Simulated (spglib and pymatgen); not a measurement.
An unreduced description of a crystal follows.

```cif
data_As4Ca4Na4O16
_chemical_formula_sum 'As4 Ca4 Na4 O16'
_space_group_name_H-M_alt 'P 1'
_space_group_IT_number 1
_cell_length_a 5.31756
_cell_length_b 6.74755
_cell_length_c 12.79093
_cell_angle_alpha 90.000
_cell_angle_beta 114.565
_cell_angle_gamma 90.000
loop_
_space_group_symop_operation_xyz
  'x, y, z'
loop_
_atom_site_label
_atom_site_type_symbol
_atom_site_fract_x
_atom_site_fract_y
_atom_site_fract_z
_atom_site_occupancy
As1 As 0.93398 0.51397 0.16601 1
As2 As 0.06954 0.51397 0.66601 1
As3 As 0.26562 0.01397 0.36209 1
As4 As 0.13006 0.01397 0.86209 1
Ca1 Ca 0.88607 0.01397 0.54465 1
Ca2 Ca 0.31353 0.51397 0.98345 1
Ca3 Ca 0.87473 0.01397 0.04465 1
Ca4 Ca 0.32487 0.51397 0.48345 1
Na1 Na 0.59980 0.26397 0.26405 1
Na2 Na 0.59980 0.26397 0.76405 1
Na3 Na 0.59980 0.76397 0.26405 1
Na4 Na 0.59980 0.76397 0.76405 1
O1 O 0.95451 0.51397 0.30394 1
O2 O 0.32487 0.51397 0.80394 1
O3 O 0.72627 0.31417 0.09559 1
O4 O 0.47333 0.81417 0.43251 1
O5 O 0.06319 0.81417 0.93251 1
O6 O 0.74127 0.51397 0.65965 1
O7 O 0.24509 0.01397 0.22416 1
O8 O 0.13641 0.31417 0.59559 1
O9 O 0.47333 0.21377 0.43251 1
O10 O 0.45833 0.01397 0.86845 1
O11 O 0.72627 0.71377 0.09559 1
O12 O 0.87473 0.01397 0.72416 1
O13 O 0.13641 0.71377 0.59559 1
O14 O 0.24953 0.51397 0.15965 1
O15 O 0.95007 0.01397 0.36845 1
O16 O 0.06319 0.21377 0.93251 1
```

### Question
Determine the space group and list the independent atoms.

### Answer
Orthorhombic, point group mmm, Pearson symbol oP28; the primitive cell holds 28 atoms. Sites, in one of the equivalent choices of origin:

Space group Pnma (No. 62); a = 11.633 Å, b = 6.748 Å, c = 5.318 Å, α = 90.00°, β = 90.00°, γ = 90.00°

```tsv
atom	site	symmetry	x	y	z
Na	4b	-1	0.0000	0.0000	0.5000
Ca	4c	.m.	0.2806	0.2500	0.4943
As	4c	.m.	0.0980	0.2500	0.9322
O	4c	.m.	0.0399	0.7500	0.1852
O	4c	.m.	0.1044	0.2500	0.2541
O	8d	1	0.1685	0.0502	0.7949
```

The structure is the DFT-relaxed one (GGA, GGA+U or r2SCAN) of Materials Project entry mp-1193109. (spglib and pymatgen; tolerance 0.01 Å.)
